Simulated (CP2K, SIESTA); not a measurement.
A SIESTA input for a self-consistent single point of KCl (P1, 2 atoms in the cell) (DFT, LDA PW92, numerical atomic orbitals TZP, PseudoDojo LDA standard norm-conserving potentials (rewritten from UPF to PSML)):

```
# files in the folder: K.psml Cl.psml (PseudoDojo LDA standard)
SystemName  KCl
SystemLabel KCl

NumberOfAtoms                2
NumberOfSpecies              2
%block ChemicalSpeciesLabel
  1 19 K
  2 17 Cl
%endblock ChemicalSpeciesLabel
LatticeConstant              1.0 Ang
%block LatticeVectors
     0.000000000    3.141870000    3.141870000
     3.141870000    0.000000000    3.141870000
     3.141870000    3.141870000    0.000000000
%endblock LatticeVectors
AtomicCoordinatesFormat      Bohr
%block AtomicCoordinatesAndAtomicSpecies
    -0.003835479   -0.007047544   -0.007795641  1
     5.941109298    5.944321363    5.945069460  2
%endblock AtomicCoordinatesAndAtomicSpecies

XC.functional                LDA
XC.authors                   PW92
PAO.BasisSize                TZP
PAO.EnergyShift              0.01 Ry
MeshCutoff                   400 Ry
%block kgrid.MonkhorstPack
    5   0   0  0.0
    0   5   0  0.0
    0   0   5  0.0
%endblock kgrid.MonkhorstPack
OccupationFunction           FD
ElectronicTemperature        10 K

MaxSCFIterations             150
SCF.Mixer.Method             Pulay
SCF.Mixer.Weight             0.25
SCF.Mixer.History            8
SCF.DM.Tolerance             1.0E-04
Diag.ParallelOverK           true
WriteForces                  true
```

### Question
Translate this input to CP2K.

### Answer
One input that does it (others would too):

```
&GLOBAL
  PROJECT calc
  RUN_TYPE ENERGY_FORCE
  PRINT_LEVEL MEDIUM
&END GLOBAL
&FORCE_EVAL
  METHOD Quickstep
  STRESS_TENSOR ANALYTICAL
  &DFT
    BASIS_SET_FILE_NAME BASIS_MOLOPT
    POTENTIAL_FILE_NAME GTH_POTENTIALS
    &QS
      METHOD GPW
      EPS_DEFAULT 1E-10
    &END QS
    &MGRID
      CUTOFF 500
      REL_CUTOFF 60
      NGRIDS 5
    &END MGRID
    &SCF
      SCF_GUESS ATOMIC
      EPS_SCF 1E-6
      MAX_SCF 100
      ADDED_MOS 4
      &DIAGONALIZATION
        ALGORITHM STANDARD
      &END DIAGONALIZATION
      &MIXING
        METHOD BROYDEN_MIXING
        ALPHA 0.2
        NBUFFER 10
        BETA 1
      &END MIXING
    &END SCF
    &KPOINTS
      SCHEME MONKHORST-PACK 5 5 5
    &END KPOINTS
    &XC
      &XC_FUNCTIONAL PADE
      &END XC_FUNCTIONAL
    &END XC
    &PRINT
      &MO
        EIGENVALUES T
        OCCUPATION_NUMBERS T
        NDIGITS 8
        FILENAME mo
        &EACH
          QS_SCF 0
        &END EACH
        ADD_LAST NUMERIC
      &END MO
      &MULLIKEN ON
      &END MULLIKEN
    &END PRINT
  &END DFT
  &SUBSYS
    &CELL
      A 4.44327500 0.00000000 0.00000000
      B 2.22163800 3.84798900 0.00000000
      C 2.22163800 1.28266300 3.62791900
      PERIODIC XYZ
    &END CELL
    &COORD
      SCALED
      K       -0.00092700    -0.00038600    -0.00026000
      Cl       0.50092700     0.50038600     0.50026000
    &END COORD
    &KIND K
      BASIS_SET DZVP-MOLOPT-SR-GTH-q9
      POTENTIAL GTH-PADE-q9
    &END KIND
    &KIND Cl
      BASIS_SET DZVP-MOLOPT-SR-GTH-q7
      POTENTIAL GTH-PADE-q7
    &END KIND
  &END SUBSYS
  &PRINT
    &FORCES ON
    &END FORCES
    &STRESS_TENSOR ON
    &END STRESS_TENSOR
  &END PRINT
&END FORCE_EVAL
```

Basis, cutoffs, solver keys and any potentials are the target program's own. This input uses DFT LDA (Pade form), GPW, DZVP-MOLOPT-SR-GTH basis, GTH-PADE potentials (GTH_POTENTIALS). LDA parametrisations can differ slightly between programs. Both were run: pressure -1.62 GPa in SIESTA and -1.74 in CP2K; largest force 0.019 eV/Å in SIESTA and 0.014 in CP2K; gap on the mesh 4.607 eV in SIESTA and 4.776 in CP2K.

On SIESTA: the starting cell comes from a database of computed structures (which also holds hypothetical and non-ambient phases and stackings), without a prior relaxation at this level. Its atoms were displaced at random from the sites of space group no. 225. Values carry the incompleteness of an atom-centred basis. The basis of the alkali or alkaline-earth atoms may lack their empty d shell, which can raise the gap.

On CP2K: the starting cell comes from a database of computed structures (which also holds hypothetical and non-ambient phases and stackings), without a prior relaxation at this level. Its atoms were displaced at random from the sites of space group no. 225. Values carry the incompleteness of an atom-centred basis.
